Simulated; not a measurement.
# BeTe in ZnSe: predicting the transmission of electrons through a thicker layer

Set-up. Plane waves with PAW datasets, PBE. A layer of BeTe (zinc blende 001) is set into ZnSe (zinc blende 001), which serves as both leads, on a net of side 4.059 Å (strains of 0.0 % for the lead and +1.4 % for the layer, against typed lattice constants near PBE's), with spacings from relaxations of each crystal; the joins are as laid, not relaxed. T is the transmission of one spin for electrons 0.15 eV into the lead's conduction band (from the first grid energy with a channel), at the zone centre across the current, summed over the channels open there; d is the cell's length less the lead's stretch. The conduction offset, layer less lead, is +1.43 eV between the band edges, whatever their valley.

Runs in hand:

| stack (planes) | d (Å) | T |
| --- | --- | --- |
| ZnSe 12 / BeTe 2 | 3.17 | 0.37 |
| ZnSe 12 / BeTe 4 | 5.98 | 0.104 |
| ZnSe 12 / BeTe 6 | 8.78 | 0.0314 |
| ZnSe 12 / BeTe 8 | 11.58 | 0.0104 |
| ZnSe 12 / BeTe 10 | 14.38 | 4.28e−3 |
| ZnSe 12 / BeTe 12 | 17.18 | 1.76e−3 |
| ZnSe 12 / BeTe 14 | 19.99 | 7.10e−4 |

**Question.** A further stack, ZnSe 12 / BeTe 16, has d = 22.79 Å. Fit T ∝ exp(−βd) to the rows shown and predict its T.

A: Take y = ln T: −1.00, −2.27, −3.46, −4.57, −5.45, −6.34 and −7.25. The means are d = 11.58 Å and y = −4.33; Σ(Δd Δy) = −81.02 and Σ(Δd)² = 219.86, so the slope is −0.369 Å⁻¹ (β = 0.369 Å⁻¹). At d = 22.79 Å, y = −4.33 − 0.369 × 11.21 = −8.46, or T = 2.11e−4.

**The withheld run.** The run gave T = 2.86e−4. The prediction is 0.737 times that, too low by 26 %. Step by step the slopes are 0.45, 0.43, 0.40, 0.32, 0.32, 0.32 and 0.32 Å⁻¹. How much of this is a real bend and how much error of the rows wasn't traced.

**Limits.** The energy is tied to a grid of 0.06 eV, and to each cell's own Fermi level, so its depth in the band drifts by up to a step between stacks, which bends ln T. Semilocal functionals make gaps too small, often by an eV or more, which enters masses, offsets and β. No spin-orbit coupling. Series are chosen for lead steps under 40 meV (30 for wells), a barrier that blocks and a steady trend in the rows shown; the data set holds 236 series of this kind, and not all pass.

Measured cost of this study's runs, whether or not they are used above (PBE), all on 8 threads of Intel Xeon 6975P-C (Granite Rapids), shared host:

| run | formula | atoms | k-mesh | cutoff | runs | wall time |
| --- | --- | --- | --- | --- | --- | --- |
| cell relaxation | ZnSe; BeTe | 4 | 6×6×4 | 420 eV | 2 | 1.1 to 2.5 s each |
| SCF and bands | ZnSe; BeTe | 4 | 6×6×4 to 6×6×6 | 420 eV | 2 | 2.2 to 2.8 s each |
| SCF and transmission | various | 14 to 28 | 6×6×1 | 420 eV | 8 | 9.8 to 27 s each |
| SCF, transmission and DOS | Be4Zn3Te4Se3 | 28 | 6×6×1 | 420 eV | 1 | 29 s |
| align-bands (post-processing) | Be4Zn3Te4Se3 | 28 | – | – | 1 | 0.09 s |
| relaxation of atoms | Be4Zn3Te4Se3 | 28 | 6×6×1 | 420 eV | 1 | 50 s |
